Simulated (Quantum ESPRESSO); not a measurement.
# Short convergence ladders for Ba (Im-3m, 1 atom in the cell)

```
CELL_PARAMETERS angstrom
      2.49745     2.49745     2.49745
     -2.49745     2.49745     2.49745
     -2.49745    -2.49745     2.49745
ATOMIC_POSITIONS crystal
  Ba 0.00000 0.00000 0.00000
```

Base method: PBE, SSSP 1.1.2 efficiency (PBE) pseudopotentials (plane waves; Quantum ESPRESSO 7.5).

Base settings: ecutwfc = 45 Ry; ecutrho = 360 Ry; occupations = smearing; smearing = gaussian; degauss = 0.0073499 Ry; potentials = {Ba: Ba.pbe-spn-kjpaw_psl.1.0.0.UPF}; K_POINTS = automatic 8 8 8 0 0 0; conv_thr = 1e-10 Ry; mixing_beta = 0.3.

The count of work is k-points × plane waves × bands × iterations; it is no time. 

**The width of Gaussian smearing**

In this ladder: K_POINTS = automatic 13 13 13 0 0 0.

Narrow widths need finer meshes than wide ones, so the last steps can hold mesh noise.

```csv
degauss,free energy less the last step's (meV/atom),energy extrapolated to zero width less the last step's (meV/atom)
0.073499 Ry,-407.64,16.40
0.036749 Ry,-87.30,11.16
0.02205 Ry,-28.29,0.60
0.0147 Ry,-12.20,-0.70
0.0073499 Ry,-2.71,-0.37
0.0036749 Ry,0.00,0.00
```

Widest degauss that holds the energy extrapolated to zero width within 2 meV/atom of the last step, with all finer ones: 0.02205 Ry; the step before is off by 11 meV/atom.

Widest degauss that holds the free energy within 5 meV/atom: not settled: the last two steps still differ by 2.7 meV/atom, over half the tolerance, so the ladder does not show it.

The extrapolation to zero width removes most of the smearing's effect on the energy.

**The width of cold smearing**

In this ladder: smearing = marzari-vanderbilt; K_POINTS = automatic 13 13 13 0 0 0.

Narrow widths need finer meshes than wide ones, so the last steps can hold mesh noise.

| degauss | free energy less the last step's (meV/atom) |
|---|---|
| 0.073499 Ry | -70.53 |
| 0.036749 Ry | 6.42 |
| 0.02205 Ry | 4.99 |
| 0.0147 Ry | 1.80 |
| 0.0073499 Ry | -0.34 |
| 0.0036749 Ry | 0.00 |

Widest degauss that holds the free energy within 1 meV/atom of the last step, with all finer ones: 0.0073499 Ry; the step before is off by 1.8 meV/atom.

**The number of bands**

The mesh stays at the base's, so the ladder's end is converged at best in this setting alone.

| nbnd | free energy less the last step's (meV/atom) | pressure (GPa) | count of work / last |
|---|---|---|---|
| 5 | 56.95 | 0.61 | 0.22 |
| 6 | 0.00 | 0.11 | 0.20 |
| 7 | 0.00 | 0.11 | 0.33 |
| 8 | 0.00 | 0.11 | 0.25 |
| 9 | 0.00 | 0.11 | 0.22 |
| 11 | 0.00 | 0.11 | 0.25 |
| 15 | 0.00 | 0.11 | 0.41 |
| 21 | 0.00 | 0.11 | 0.57 |
| 37 | 0.00 | 0.11 | 1.0 |

Coarsest nbnd that holds the free energy within 0.5 meV/atom of the last step, with all finer ones: 6, at 0.20 of the last step's count of work; the step before is off by 57 meV/atom.

Coarsest nbnd that holds the pressure within 0.2 GPa of the last step, with all finer ones: 6, at 0.20 of the last step's count of work; the step before is off by 0.51 GPa.

On the base run: the starting cell has typed, rounded lattice constants, without a prior relaxation at this level. Its lattice was rescaled by up to half a per cent.
